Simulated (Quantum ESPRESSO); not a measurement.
## VOs: magnetism against volume

How does volume change the magnetic state of VOs?

Main program and level: Quantum ESPRESSO 7.5; PBE; plane waves with GBRV 1.5 PBE potentials, no spin-orbit coupling.

### 1. The starting structure

Symmetry: Pm-3m, No. 221, cubic system. The conventional cell has a = 3.017 Å, b = 3.017 Å, c = 3.017 Å, α = 90.00°, β = 90.00°, γ = 90.00°. Nearest to V lie 8 Os at 2.61 Å. Nearest to Os lie 8 V at 2.61 Å. Farther neighbours are not listed.

As a file:

```
CELL_PARAMETERS angstrom
3.01657 0.00000 0.00000
0.00000 3.01657 0.00000
0.00000 0.00000 3.01657
ATOMIC_POSITIONS crystal
V 0.00000 0.00000 0.00000
Os 0.50000 0.50000 0.50000
```

The cell comes from Materials Project 2023-11-01, a database of computed structures, and need not be the stable phase.

### 2. Volume 0.8, ferro ++

All lengths scale alike; the factor is that of the volume. Atoms keep their fractional places. Seeded atoms are those given a starting moment.

ASE passes magmoms on as starting_magnetization. pw.x reads values of 1 or more as Bohr magnetons; where all are smaller, it reads them as fractions of the valence charge.

Input file pw.py:

```python
from ase import Atoms
from ase.calculators.espresso import Espresso, EspressoProfile

atoms = Atoms(['V', 'Os'],
    cell=[[2.80033886, 0.0, 0.0],
         [0.0, 2.80033886, 0.0],
         [0.0, 0.0, 2.80033886]],
    scaled_positions=[[0.0, 0.0, 0.0],
         [0.5, 0.5, 0.5]],
    pbc=True,
    magmoms=[1.5, 1.0])
input_data = {
    'control': {'calculation': 'scf', 'prefix': 'pwscf', 'outdir': './tmp', 'disk_io': 'nowf', 'tprnfor': True, 'tstress': True},
    'system': {'ecutwfc': 40.0, 'ecutrho': 280.0, 'nbnd': 23, 'occupations': 'smearing', 'smearing': 'fd', 'degauss': 0.00734986, 'nspin': 2},
    'electrons': {'conv_thr': 4e-09, 'electron_maxstep': 150, 'mixing_beta': 0.3},
}
atoms.calc = Espresso(
    profile=EspressoProfile(command='mpirun -n 2 pw.x -nk 2', pseudo_dir='pseudo'),
    pseudopotentials={'V': 'v_pbe_v1.4.uspp.F.UPF', 'Os': 'os_pbe_v1.2.uspp.F.UPF'},
    input_data=input_data,
    kpts=(10, 10, 10),
    koffset=(0, 0, 0))
atoms.get_potential_energy()
energy = atoms.calc.results['free_energy']
print(f'free energy: {energy:.6f} eV')
print('site moments (muB):', atoms.get_magnetic_moments().round(3))
```

On the command line:

```console
$ OMP_NUM_THREADS=1 python3 pw.py > pw.log
```

What it wrote:

```text
free energy: -4674.647538 eV
site moments (muB): [ 0. -0.]

--- espresso.pwo ---
Program PWSCF v.7.5 starts

Warning: card &CELL ignored
Warning: card &FCP ignored
Warning: card &RISM ignored

     Message from routine setup:
     using ibrav=0 with symmetry is DISCOURAGED, use correct ibrav instead

     K-points division:     npool     =       2
     Subspace diagonalization in iterative solution of the eigenvalue problem:

     bravais-lattice index     =            0
     lattice parameter (alat)  =       5.2919  a.u.
     unit-cell volume          =     148.1932 (a.u.)^3
     number of atoms/cell      =            2
     number of atomic types    =            2
     number of electrons       =        29.00
     number of Kohn-Sham states=           23
     kinetic-energy cutoff     =      40.0000  Ry
     charge density cutoff     =     280.0000  Ry
     scf convergence threshold =      4.0E-09
     mixing beta               =       0.3000
     number of iterations used =            8  plain     mixing
     Exchange-correlation= SLA  PW   PBE  PBE
                           (   1   4   3   4   0   0   0)

     celldm(1)=   5.291874  celldm(2)=   0.000000  celldm(3)=   0.000000
     celldm(4)=   0.000000  celldm(5)=   0.000000  celldm(6)=   0.000000

     crystal axes: (cart. coord. in units of alat)
               a(1) = (   1.000000   0.000000   0.000000 )
               a(2) = (   0.000000   1.000000   0.000000 )
               a(3) = (   0.000000   0.000000   1.000000 )

     reciprocal axes: (cart. coord. in units 2 pi/alat)
               b(1) = (  1.000000  0.000000  0.000000 )
               b(2) = (  0.000000  1.000000  0.000000 )
               b(3) = (  0.000000  0.000000  1.000000 )

     PseudoPot. # 1 for V  read from file:
     v_pbe_v1.4.uspp.F.UPF
     Pseudo is Ultrasoft + core correction, Zval = 13.0

     PseudoPot. # 2 for Os read from file:
     os_pbe_v1.2.uspp.F.UPF
     Pseudo is Ultrasoft + core correction, Zval = 16.0

     atomic species   valence    mass     pseudopotential
     V                13.00    50.94150     V ( 1.00)
     Os               16.00   190.23000     Os( 1.00)

     Starting magnetic structure
     atomic species   magnetization
     V               0.115
     Os              0.062

     48 Sym. Ops., with inversion, found

   Cartesian axes

     site n.     atom                  positions (alat units)
         1        V      tau(   1) = (   0.0000000   0.0000000   0.0000000  )
         2        Os     tau(   2) = (   0.5000000   0.5000000   0.5000000  )

     number of k points=    56  Fermi-Dirac smearing, width (Ry)=  0.0073
                       cart. coord. in units 2pi/alat
        k(    1) = (   0.0000000   0.0000000   0.0000000), wk =   0.0010000
        k(    2) = (   0.0000000   0.0000000   0.1000000), wk =   0.0060000
        k(    3) = (   0.0000000   0.0000000   0.2000000), wk =   0.0060000
        k(    4) = (   0.0000000   0.0000000   0.3000000), wk =   0.0060000
        k(    5) = (   0.0000000   0.0000000   0.4000000), wk =   0.0060000
        [... 51 further k-points ...]

     Dense  grid:    11753 G-vectors     FFT dimensions: (  30,  30,  30)

     Smooth grid:     5041 G-vectors     FFT dimensions: (  24,  24,  24)

     Check: negative core charge=   -0.000002
     Generating pointlists ...
     new r_m :   0.3572 (alat units)  1.8904 (a.u.) for type    1
     new r_m :   0.3572 (alat units)  1.8904 (a.u.) for type    2

     Initial potential from superposition of free atoms

     starting charge      28.4987, renormalised to      29.0000

     negative rho (up, down):  6.323E-02 5.589E-02
     Starting wfcs are   23 randomized atomic wfcs

     Self-consistent Calculation

     iteration #  1     ecut=    40.00 Ry     beta= 0.30
     Davidson diagonalization with overlap
     ethr =  1.00E-02,  avg # of iterations =  3.6

     negative rho (up, down):  6.250E-02 5.764E-02

     total energy              =    -343.53640353 Ry
     estimated scf accuracy    <       0.33804659 Ry

     total magnetization       =     0.70 Bohr mag/cell
     absolute magnetization    =     0.70 Bohr mag/cell

     iteration #  2     ecut=    40.00 Ry     beta= 0.30
     Davidson diagonalization with overlap
     ethr =  1.17E-03,  avg # of iterations =  1.7

     negative rho (up, down):  6.287E-02 5.921E-02

     total energy              =    -343.54934587 Ry
     estimated scf accuracy    <       0.15554191 Ry

     total magnetization       =     0.69 Bohr mag/cell
     absolute magnetization    =     0.70 Bohr mag/cell

     [... further iterations left out ...]

     iteration # 12     ecut=    40.00 Ry     beta= 0.30
     Davidson diagonalization with overlap
     ethr =  7.55E-10,  avg # of iterations =  2.0

     negative rho (up, down):  6.152E-02 6.152E-02

     total energy              =    -343.58028661 Ry
     estimated scf accuracy    <       0.00000010 Ry

     total magnetization       =     0.00 Bohr mag/cell
     absolute magnetization    =     0.00 Bohr mag/cell

     iteration # 13     ecut=    40.00 Ry     beta= 0.30
     Davidson diagonalization with overlap
     ethr =  3.46E-10,  avg # of iterations =  2.0

     negative rho (up, down):  6.152E-02 6.152E-02

     Magnetic moment per site  (integrated on atomic sphere of radius R)
     atom   1 (R=0.357)  charge= 11.2900  magn=  0.0002
     atom   2 (R=0.357)  charge= 12.8798  magn= -0.0000

     End of self-consistent calculation

     Number of k-points >= 100: set verbosity='high' to print the bands.

     the Fermi energy is    28.5653 ev

!    total energy              =    -343.58028690 Ry
     estimated scf accuracy    <          1.5E-09 Ry
     smearing contrib. (-TS)   =      -0.00479759 Ry
     internal energy E=F+TS    =    -343.57548931 Ry

     The total energy is F=E-TS. E is the sum of the following terms:
     one-electron contribution =     -38.08955292 Ry
     hartree contribution      =      43.15558652 Ry
     xc contribution           =     -57.73192504 Ry
     ewald contribution        =    -290.90959787 Ry

     total magnetization       =     0.00 Bohr mag/cell
     absolute magnetization    =     0.00 Bohr mag/cell

     convergence has been achieved in  13 iterations

     negative rho (up, down):  6.152E-02 6.152E-02

     Forces acting on atoms (cartesian axes, Ry/au):

     atom    1 type  1   force =     0.00000000    0.00000000    0.00000000
     atom    2 type  2   force =     0.00000000    0.00000000    0.00000000

     Total force =     0.000000     Total SCF correction =     0.000000

     Computing stress (Cartesian axis) and pressure

     negative rho (up, down):  6.152E-02 6.152E-02
          total   stress  (Ry/bohr**3)                   (kbar)     P=     1063.50
   0.00722951   0.00000000   0.00000000         1063.50        0.00        0.00
   0.00000000   0.00722951   0.00000000            0.00     1063.50        0.00
   0.00000000   0.00000000   0.00722951            0.00        0.00     1063.50

=------------------------------------------------------------------------------=
   JOB DONE.
=------------------------------------------------------------------------------=
```

Elapsed: 36 s, on 2 MPI ranks of Intel Xeon Platinum 8259CL at 2.50GHz (Skylake/Cascade Lake), shared host; peak memory 0.33 GiB; 70 s of CPU time.

Spin moment in the atom's sphere by atom:

```csv
atom,spin moment in the atom's sphere (μB)
V1,0.0002
Os2,0.0000
```

Read from the output:

- smearing term TS: 0.06527 eV
- pressure: 106.3 GPa
- magnetization: 0 μB
- absolute magnetization: 0 μB
- final state: non-magnetic

### 3. Volume 0.8, antiferro q=(0,0,1/2) +-+-

The wavevector q is in fractions of the reciprocal vectors of the crystal's primitive cell, as the cells of these inputs are built from it; moments change sign between cells as cos(2π q·R).

Input file pw.py:

```python
from ase import Atoms
from ase.calculators.espresso import Espresso, EspressoProfile

atoms = Atoms(['V', 'V', 'Os', 'Os'],
    cell=[[2.80033886, 0.0, 0.0],
         [0.0, 2.80033886, 0.0],
         [0.0, 0.0, 5.60067772]],
    scaled_positions=[[0.0, 0.0, 0.0],
         [0.0, 0.0, 0.5],
         [0.5, 0.5, 0.25],
         [0.5, 0.5, 0.75]],
    pbc=True,
    magmoms=[1.5, -1.5, 1.0, -1.0])
input_data = {
    'control': {'calculation': 'scf', 'prefix': 'pwscf', 'outdir': './tmp', 'disk_io': 'nowf', 'tprnfor': True, 'tstress': True},
    'system': {'ecutwfc': 40.0, 'ecutrho': 280.0, 'nbnd': 38, 'occupations': 'smearing', 'smearing': 'fd', 'degauss': 0.00734986, 'nspin': 2},
    'electrons': {'conv_thr': 8e-09, 'electron_maxstep': 150, 'mixing_beta': 0.3},
}
atoms.calc = Espresso(
    profile=EspressoProfile(command='mpirun -n 2 pw.x -nk 2', pseudo_dir='pseudo'),
    pseudopotentials={'V': 'v_pbe_v1.4.uspp.F.UPF', 'Os': 'os_pbe_v1.2.uspp.F.UPF'},
    input_data=input_data,
    kpts=(10, 10, 5),
    koffset=(0, 0, 0))
atoms.get_potential_energy()
energy = atoms.calc.results['free_energy']
print(f'free energy: {energy:.6f} eV')
print('site moments (muB):', atoms.get_magnetic_moments().round(3))
```

Input file espresso.pwi:

```
&CONTROL
   calculation      = 'scf'
   tstress          = .true.
   tprnfor          = .true.
   outdir           = './tmp'
   prefix           = 'pwscf'
   disk_io          = 'nowf'
   pseudo_dir       = 'pseudo'
/
&SYSTEM
   nbnd             = 38
   ecutwfc          = 40.0
   ecutrho          = 280.0
   occupations      = 'smearing'
   degauss          = 0.00734986
   smearing         = 'fd'
   nspin            = 2
   starting_magnetization(1) = 1.5
   starting_magnetization(2) = -1.5
   starting_magnetization(3) = 1.0
   starting_magnetization(4) = -1.0
   ntyp             = 4
   nat              = 4
   ibrav            = 0
/
&ELECTRONS
   electron_maxstep = 150
   conv_thr         = 8e-09
   mixing_beta      = 0.3
/
&IONS
/
&CELL
/
&FCP
/
&RISM
/
ATOMIC_SPECIES
V  50.9415 v_pbe_v1.4.uspp.F.UPF
V1 50.9415 v_pbe_v1.4.uspp.F.UPF
Os  190.23 os_pbe_v1.2.uspp.F.UPF
Os1 190.23 os_pbe_v1.2.uspp.F.UPF

K_POINTS automatic
10 10 5  0 0 0

CELL_PARAMETERS angstrom
2.80033886000000 0.00000000000000 0.00000000000000
0.00000000000000 2.80033886000000 0.00000000000000
0.00000000000000 0.00000000000000 5.60067772000000

ATOMIC_POSITIONS angstrom
V  0.0000000000 0.0000000000 0.0000000000  
V1 0.0000000000 0.0000000000 2.8003388600  
Os  1.4001694300 1.4001694300 1.4001694300  
Os1 1.4001694300 1.4001694300 4.2005082900
```

On the command line:

```console
$ OMP_NUM_THREADS=1 python3 pw.py > pw.log
```

What it wrote:

```text
     [... lines left out ...]
free energy: -9349.295075 eV
site moments (muB): [-0.  0. -0.  0.]
--- espresso.pwo ---
Program PWSCF v.7.5 starts
     [... lines left out ...]
     number of atoms/cell      =            4
     [... lines left out ...]
     number of electrons       =        58.00
     number of Kohn-Sham states=           38
     kinetic-energy cutoff     =      40.0000  Ry
     charge density cutoff     =     280.0000  Ry
     scf convergence threshold =      8.0E-09
     [... lines left out ...]
      8 Sym. Ops. (no inversion) found
     [... lines left out ...]
     number of k points=    63  Fermi-Dirac smearing, width (Ry)=  0.0073
     [... lines left out ...]
     iteration # 16     ecut=    40.00 Ry     beta= 0.30
     [... lines left out ...]
     Magnetic moment per site  (integrated on atomic sphere of radius R)
     atom   1 (R=0.357)  charge= 11.2900  magn= -0.0001
     atom   2 (R=0.357)  charge= 11.2900  magn=  0.0000
     atom   3 (R=0.357)  charge= 12.8798  magn= -0.0000
     atom   4 (R=0.357)  charge= 12.8798  magn=  0.0000
     [... lines left out ...]
     the Fermi energy is    28.5654 ev
!    total energy              =    -687.16057380 Ry
     estimated scf accuracy    <          1.2E-09 Ry
     smearing contrib. (-TS)   =      -0.00959513 Ry
     [... lines left out ...]
     total magnetization       =    -0.00 Bohr mag/cell
     absolute magnetization    =     0.00 Bohr mag/cell
     convergence has been achieved in  16 iterations
     [... lines left out ...]
     Total force =     0.000019     Total SCF correction =     0.000078
     [... lines left out ...]
          total   stress  (Ry/bohr**3)                   (kbar)     P=     1063.29
     [... lines left out ...]
```

Run time: 2.4 min. Hardware: 2 MPI ranks; peak memory 0.6 GiB; 4.8 min of CPU time.

Spin moment in the atom's sphere by atom:

```csv
atom,spin moment in the atom's sphere (μB)
V1,-0.0001
V2,0.0000
Os3,0.0000
Os4,0.0000
```

Read from the output:

```
smearing term TS       : 0.1305 eV
pressure               : 106.3 GPa
magnetization          : 0 μB
absolute magnetization : 0 μB
final state            : non-magnetic
```

(Continued in part 2 of 2.)

[Logs and program files are shortened in this print: banners, set-up blocks, solver, clock and traceback lines can be left out without a mark of their own.]

[Logs are printed without paths, hosts, clocks, repeated set-up lines and the standing remarks that a program may print on its own settings, such as how far it seeks lower states.]

[Hosts, paths, dates, database ids (printed as entryN), source tags and the programs' standing remarks are cut or masked in the printed files.]

[Where a cell is said to come from a database of computed structures, the database is the Materials Project.]
